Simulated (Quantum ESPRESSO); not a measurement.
Quantum ESPRESSO 7.5, DFT, PBE, plane waves, PseudoDojo 0.5 standard norm-conserving PBE (local tails restored to the Coulomb form): diamond-structure Si, atoms displaced (Si64), 64 atoms. Basis and mesh were picked for this test and aren't claimed converged.

- cell: 10.86, 10.86, 10.86 Å; 90, 90, 90°
- distance to the nearest atom: 2.25 to 2.37 Å
- task: scf
- k mesh: gamma
- ecutwfc: 36 Ry
- ecutrho: 144 Ry
- occupations: fixed
- conv_thr: 6.4e-08 Ry
- tprnfor: true
- tstress: false
- k-point pools (-nk): 1
- diagonalization: david (default)
- mixing_mode: plain (default)
- mixing_beta: 0.7 (default)
- mixing_ndim: 8 (default)
- k-points computed: 1
- bands: 128
- electrons: 256
- G-vectors of the density: 125996
- FFT grid: 80×80×80

It runs on a single node (AMD EPYC (Zen 5), 96 cores on 1 socket, no SMT, 12 L3 cache groups; 94 cores' worth of CPU time may be used).

Wall times, medians of two to five repeats, each run alone on the node (launch to exit). Unless noted, each process is bound to its own block of adjacent cores. Build: conda-forge: Open MPI 5.0, OpenMP, OpenBLAS 0.3.34 (pthreads), FFTW, ScaLAPACK, ELPA. Other compilers and libraries give other times. Scratch files lie in a memory file system. This build's BLAS runs threads of its own beside OpenMP's, on the same cores; «BLAS threads» counts them.

First run (32 ranks):

```
     init_run     :      0.37s CPU      0.40s WALL (       1 calls)
     electrons    :      2.10s CPU      2.21s WALL (       1 calls)
     forces       :      0.07s CPU      0.08s WALL (       1 calls)

     Called by init_run:
     wfcinit      :      0.08s CPU      0.09s WALL (       1 calls)
     potinit      :      0.01s CPU      0.01s WALL (       1 calls)
     hinit0       :      0.28s CPU      0.28s WALL (       1 calls)

     Called by electrons:
     c_bands      :      1.90s CPU      1.99s WALL (      13 calls)
     sum_band     :      0.14s CPU      0.15s WALL (      13 calls)
     v_of_rho     :      0.05s CPU      0.07s WALL (      13 calls)
     mix_rho      :      0.01s CPU      0.01s WALL (      13 calls)

     Called by c_bands:
     init_us_2    :      0.10s CPU      0.11s WALL (      28 calls)
     regterg      :      1.76s CPU      1.84s WALL (      13 calls)

     Called by *egterg:
     rdiaghg      :      0.55s CPU      0.55s WALL (      68 calls)
     h_psi        :      1.04s CPU      1.07s WALL (      70 calls)
     g_psi        :      0.01s CPU      0.01s WALL (      56 calls)

     Called by h_psi:
     h_psi:calbec :      0.31s CPU      0.32s WALL (      70 calls)
     vloc_psi     :      0.49s CPU      0.50s WALL (      70 calls)
     add_vuspsi   :      0.24s CPU      0.25s WALL (      70 calls)

     General routines
     calbec       :      0.33s CPU      0.34s WALL (      74 calls)
     fft          :      0.30s CPU      0.32s WALL (     113 calls)
     ffts         :      0.00s CPU      0.00s WALL (      13 calls)
     fftw         :      0.50s CPU      0.51s WALL (    5960 calls)

     Parallel routines

     PWSCF        :      2.58s CPU      2.75s WALL
```

Second run:

```
     init_run     :      7.48s CPU      0.92s WALL (       1 calls)
     electrons    :    170.94s CPU     12.10s WALL (       1 calls)
     forces       :      4.79s CPU      0.34s WALL (       1 calls)

     Called by init_run:
     wfcinit      :      3.56s CPU      0.34s WALL (       1 calls)
     potinit      :      0.57s CPU      0.04s WALL (       1 calls)
     hinit0       :      3.05s CPU      0.52s WALL (       1 calls)

     Called by electrons:
     c_bands      :    139.27s CPU     10.11s WALL (      13 calls)
     sum_band     :     26.72s CPU      1.67s WALL (      13 calls)
     v_of_rho     :      4.24s CPU      0.27s WALL (      13 calls)
     mix_rho      :      0.95s CPU      0.06s WALL (      13 calls)

     Called by c_bands:
     init_us_2    :      4.81s CPU      0.45s WALL (      28 calls)
     regterg      :    135.68s CPU      8.68s WALL (      13 calls)

     Called by *egterg:
     rdiaghg      :      9.84s CPU      0.59s WALL (      65 calls)
     h_psi        :    115.52s CPU      7.24s WALL (      67 calls)
     g_psi        :      1.44s CPU      0.09s WALL (      53 calls)

     Called by h_psi:
     h_psi:calbec :     11.19s CPU      0.70s WALL (      67 calls)
     vloc_psi     :     98.25s CPU      6.17s WALL (      67 calls)
     add_vuspsi   :      4.59s CPU      0.28s WALL (      67 calls)

     General routines
     calbec       :     12.00s CPU      0.75s WALL (      71 calls)
     fft          :      6.90s CPU      0.68s WALL (     113 calls)
     ffts         :      0.27s CPU      0.02s WALL (      13 calls)
     fftw         :    109.05s CPU      6.75s WALL (    5948 calls)

     Parallel routines

     PWSCF        :   3m 3.59s CPU     13.42s WALL
```

Problem. Both blocks come from the same system on the same machine. Which change was made from the first run to the second?
(A) 16 ranks × 2 threads, 1 BLAS thread
(B) 2 ranks × 16 threads, 16 BLAS threads
(C) 16 ranks × 2 threads, 2 BLAS threads
(D) 8 ranks × 4 threads, 1 BLAS thread

Solution. B, 2 ranks × 16 threads, 16 BLAS threads. The largest move is in FFTs of H·ψ (vloc_psi): 0.50 s to 6.2 s. The other changes gave 3.8 s (16 ranks × 2 threads, 1 BLAS thread), 4.8 s (8 ranks × 4 threads, 1 BLAS thread), 7.4 s (16 ranks × 2 threads, 2 BLAS threads), against 14 s here and 3.3 s at first.
